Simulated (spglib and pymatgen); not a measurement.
An unreduced description of a crystal follows.

```
CELL_PARAMETERS angstrom
      1.20705     9.10309     4.30265
     -2.18716     1.47137    -2.49938
     -4.14287     1.55588     9.82076
ATOMIC_POSITIONS crystal
  Br 0.65368 0.92148 0.74471
  Br 0.86925 0.99033 0.31356
  Br 0.00695 0.92148 0.74471
  Br 0.22253 0.99033 0.31356
  Br 0.65368 0.27476 0.09799
  Br 0.22253 0.63706 0.96029
  Lu 0.10477 0.37257 0.19580
  Lu 0.77144 0.53924 0.86247
```

Find the space group, the conventional cell and the occupied Wyckoff positions.

Hexagonal, point group 6/mmm, Pearson symbol hP8; the primitive cell holds 8 atoms. Sites, in one of the equivalent choices of origin:

Space group P6₃/mmc (No. 194); a = b = 10.141 Å, c = 3.633 Å, α = β = 90.00°, γ = 120.00°

```
atom  site  symmetry       x       y       z
----  ----  --------  ------  ------  ------
Lu      2d      -6m2  0.6667  0.3333  0.2500
Br      6h       mm2  0.2156  0.4311  0.2500
```

The structure is the DFT-relaxed one (GGA, GGA+U or r2SCAN) of Materials Project entry mp-866214. Worked out with spglib and pymatgen to 0.01 Å.
